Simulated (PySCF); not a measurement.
Gas-phase reaction: 2 BH2 + NH = H2BNH2 + BH

Computed with PySCF and rigid-rotor harmonic-oscillator thermochemistry at 1 bar. † marks an energy on the PBE0/def2-TZVP geometry and frequencies; other levels use their own. Open shells (unrestricted): BH2 (multiplicity 2), NH (multiplicity 3); the rest are closed-shell singlets. B3LYP is the form with VWN-RPA correlation. H2BNH2: computed as isolated molecules; such fragments, hydroxides, amides, oligomers or adducts are transient or little studied in the gas.

```csv
level,"ΔH°(298 K), kJ"
B3LYP/def2-TZVP†,?
BLYP/def2-TZVP†,-610
M06-2X/def2-TZVP†,-626
PBE0/def2-TZVP,-601
ωB97X-V/def2-TZVP†,?
```

Problem. What belongs in the gaps?

Solution. 
- B3LYP/def2-TZVP†, ΔH°(298 K), kJ: -605
- ωB97X-V/def2-TZVP†, ΔH°(298 K), kJ: -631
